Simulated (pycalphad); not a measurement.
Computed with pycalphad from the COST 507 light-alloy database (1999), at 1 atm. The data set is of 1999 and partly superseded. Phase fractions are per mole of atoms. Kinetics are ignored, which matters at the lower temperatures.

Question: Give the equilibrium state of W-12.2Ti (wt.%) at 2500 K.

Answer: bcc, fraction 0.896, with 9.6 Ti wt.%; liquid, fraction 0.104, with 60.8 Ti wt.%.

Question: Give the equilibrium state of W-12.2Ti (wt.%) at 550 K.

Answer: bcc, fraction 0.768, with 4.4 Ti wt.%; hcp, fraction 0.232, with >99.99 Ti wt.%.
